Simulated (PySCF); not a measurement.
Gas-phase reaction: 3 SiF₂ + 3 SiO₂ ⇌ 2 Si₃O₃ + 3 F₂

Method: PySCF energies plus ideal-gas RRHO corrections (1 bar). † marks an energy on the PBE0/def2-TZVP geometry and frequencies; other levels use their own. MP2 freezes the core. 6-31G* has spherical d functions here. All species are closed-shell singlets. Si₃O₃: computed as isolated molecules; such fragments, hydroxides, amides, oligomers or adducts are transient or little studied in the gas. MP2 isn't extrapolated to the basis-set limit.

```tsv
level	ΔH°(298 K), kJ
BLYP/def2-TZVP†	(withheld)
HF/6-31G*	(withheld)
M06-2X/def2-TZVP†	1133
MP2/def2-TZVPP†	1346
PBE/def2-SVP	(withheld)
PBE0/def2-TZVP	1147
ωB97M-V/def2-TZVP†	1125
```

Problem. Complete the blanks.

Solution. 
- BLYP/def2-TZVP†, ΔH°(298 K), kJ: 1241
- HF/6-31G*, ΔH°(298 K), kJ: 1075
- PBE/def2-SVP, ΔH°(298 K), kJ: 1047
